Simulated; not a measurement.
System: Au$_{3}$, charge 0, multiplicity 2. The spin state was set by rule; other spins were not relaxed. SMILES: [Au]1[Au][Au]1
Structure (B3LYP-D3(BJ)/def2-TZVP minimum search):
```xyz
3

Au     0.1339     0.0047    -1.6826
Au     1.2466     0.0010     0.7114
Au    -1.3805    -0.0058     0.9712
```
Charge 0, spin multiplicity 2.

Wanted: atomisation energy (electronic, to ground-state atoms), in kJ/mol. Correlated levels leave the core frozen unless marked. UHF or UKS for open shells. No spin-orbit coupling. The frozen core is the preceding noble-gas configuration, with the filled d and f shells of earlier blocks. In def2 rows, elements after Kr have scalar-relativistic effective core potentials. The coupled-cluster limit lacks core correlation, which all-electron functionals hold. CBS(X,Y): correlation extrapolated as X^-3; Hartree-Fock from the larger set. [CCSD(T)-MP2]/basis is that difference in the basis named.

```json
[
 {"level": "PBE-D3(BJ)/def2-TZVPD", "program": "unnamed code + dftd3", "atomisation energy (kJ/mol)": "339.9"},
 {"level": "BLYP-D4/def2-TZVPD", "program": "unnamed code + dftd4", "atomisation energy (kJ/mol)": "313.9"},
 {"level": "BLYP/def2-TZVPD", "program": "unnamed code", "atomisation energy (kJ/mol)": "286.9"},
 {"level": "B3LYP-D4/def2-TZVPD", "program": "unnamed code + dftd4", "atomisation energy (kJ/mol)": "288.3"},
 {"level": "PBE0-D4/def2-TZVPD", "program": "unnamed code + dftd4", "atomisation energy (kJ/mol)": "298.7"},
 {"level": "CAM-B3LYP/def2-TZVPD", "program": "unnamed code", "atomisation energy (kJ/mol)": "260.9"},
 {"level": "wB97X/def2-TZVPD", "program": "unnamed code", "atomisation energy (kJ/mol)": "(withheld)"},
 {"level": "B2PLYP-D4/def2-TZVPD", "program": "unnamed code + dftd4", "atomisation energy (kJ/mol)": "294.0"},
 {"level": "RPA@PBE/def2-QZVPP", "program": "unnamed code", "atomisation energy (kJ/mol)": "250.5"},
 {"level": "CCSD/def2-SVP", "program": "unnamed code", "atomisation energy (kJ/mol)": "(withheld)"},
 {"level": "RI-MP2/CBS(def2-TZVPPD,def2-QZVPPD)+[CCSD(T)-MP2]/def2-SVPD", "program": "unnamed code", "atomisation energy (kJ/mol)": "(withheld)"}
]
```

Complete the blanks.


- wB97X/def2-TZVPD, atomisation energy (kJ/mol): 284.7
- CCSD/def2-SVP, atomisation energy (kJ/mol): 221.6
- RI-MP2/CBS(def2-TZVPPD,def2-QZVPPD)+[CCSD(T)-MP2]/def2-SVPD, atomisation energy (kJ/mol): 324.9
